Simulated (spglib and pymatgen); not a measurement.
Rb in Fddd

```cif
data_Rb16
_chemical_formula_sum 'Rb16'
_space_group_name_H-M_alt 'Fddd :1'
_space_group_IT_number 70
_space_group_name_Hall 'F 2 2 -1d'
_cell_length_a 4.90232
_cell_length_b 17.70878
_cell_length_c 17.72601
_cell_angle_alpha 90.000
_cell_angle_beta 90.000
_cell_angle_gamma 90.000
loop_
_atom_site_label
_atom_site_type_symbol
_atom_site_symmetry_multiplicity
_atom_site_Wyckoff_symbol
_atom_site_fract_x
_atom_site_fract_y
_atom_site_fract_z
_atom_site_occupancy
Rb1 Rb 16 f 0.00000 0.12998 0.00000 1
```

### Question
Describe the stacking of atomic layers parallel to (001) and the surface mesh of an ideal cut.

### Answer
Surface mesh 4.902 Å × 9.187 Å, angle 105.5°, area 43.41 Å². The stacking repeats (up to a lateral shift) every 8.863 Å. Layers (atoms within 0.1 Å grouped), per mesh:

```tsv
layer	height (Å)	atoms	gap to next (Å)
1	0.00	Rb2	4.43
2	4.43	Rb2	4.43
```

Coordinates from mp-1018045 of the Materials Project (computed, not measured). (spglib and pymatgen; tolerance 0.01 Å.)
